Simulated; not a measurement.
Space group R3m, hexagonal axes (No. 160); a = 3.924 Å, b = 3.924 Å, c = 10.471 Å, α = 90.00°, β = 90.00°, γ = 120.00°

```csv
atom,site,symmetry,x,y,z
Ge,3a,3m,0.0000,0.0000,0.7694
Se,3a,3m,0.0000,0.0000,0.2306
```

Q: Describe the stacking of atomic layers parallel to (001) and the surface mesh of an ideal cut.

A: Surface mesh 3.924 Å × 3.924 Å, angle 120.0°, area 13.34 Å². The stacking repeats (up to a lateral shift) every 3.490 Å. Layers (atoms within 0.1 Å grouped), per mesh:

```csv
layer,height (Å),atoms,gap to next (Å)
1,0.00,Ge,1.34
2,1.34,Se,2.15
```

Cell and atoms are relaxed ones (HSE06, not spin-polarised, no dispersion term). This is a model phase: the elements were set into a structure type, and it need not exist. Analysis: spglib and pymatgen, 0.01 Å.
